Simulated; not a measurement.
Rows from a G0W0 calculation on CsPbI2Br (P4/mmm) (G0W0 on PBEsol, plane waves, PAW; PAW set soft_1; 4×4×4 mesh, 1010 empty bands, screening to 150 eV, PAW set soft_1 files), in eV. Spin-orbit coupling is left out.

| row | k | band | start | Σx | Σc at the solution | Vxc |
| --- | --- | --- | --- | --- | --- | --- |
| A | (-0.500, -0.500, -0.500) | v1 | 3.566 | -17.645 | 0.528 | -16.408 |
| B | (-0.500, -0.500, -0.500) | v2 | 2.726 | -17.326 | 1.884 | -14.398 |
| C | (-0.500, -0.500, -0.500) | c1 | 4.958 | -8.220 | -3.261 | -11.780 |

Work out each quasiparticle level and how far it moved.

The quasiparticle equation reads E = start + Σx + Σc(E) − Vxc.

| row | E (eV) | shift (eV) |
| --- | --- | --- |
| A | 2.857 | −0.709 |
| B | 1.682 | −1.044 |
| C | 5.258 | +0.300 |

The gap over the computed points goes from 1.39 eV to 2.40 eV.

Limits: not at the basis limit; no spin-orbit coupling.

Run time: 1.8 min on 1 × NVIDIA H100 80GB HBM3 (shared by up to 6 runs) with 2 threads of AMD EPYC 7R13 (Zen 3), shared host (G0W0, PBEsol, CsPbI2Br, 5 atoms, k-mesh 4×4×4, cutoff 420 eV, 1010 empty bands, screening cutoff 150 eV, contour deformation).

[Runs of the session that timed out or met a known fault of the program may be left out.]

[Cells called generated may have been cut or substituted from an entry of the Crystallography Open Database or the Materials Project.]

[Hosts, paths, dates, database ids (printed as entryN), source tags and the programs' standing remarks are cut or masked in the printed files.]
